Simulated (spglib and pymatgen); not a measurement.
**CoS2 in Pbca**

Space group Pbca (No. 61); a = 5.4444 Å, b = 5.5685 Å, c = 5.5395 Å, α = 90.00°, β = 90.00°, γ = 90.00°

```tsv
atom	site	symmetry	x	y	z
Co	4a	-1	0.0000	0.0000	0.0000
S	8c	1	0.3869	0.3880	0.3887
```

**Question.** Generate every atomic position in the conventional cell.

**Answer.** 12 atoms, in fractional coordinates:

| atom | x | y | z |
|---|---|---|---|
| Co | 0.0000 | 0.0000 | 0.0000 |
| Co | 0.0000 | 0.5000 | 0.5000 |
| Co | 0.5000 | 0.0000 | 0.5000 |
| Co | 0.5000 | 0.5000 | 0.0000 |
| S | 0.1131 | 0.6120 | 0.8887 |
| S | 0.1131 | 0.8880 | 0.3887 |
| S | 0.3869 | 0.1120 | 0.8887 |
| S | 0.3869 | 0.3880 | 0.3887 |
| S | 0.6131 | 0.6120 | 0.6113 |
| S | 0.6131 | 0.8880 | 0.1113 |
| S | 0.8869 | 0.1120 | 0.6113 |
| S | 0.8869 | 0.3880 | 0.1113 |

The structure is the DFT-relaxed one (GGA, GGA+U or r2SCAN) of Materials Project entry mp-850049. By spglib and pymatgen, symprec 0.01 Å.
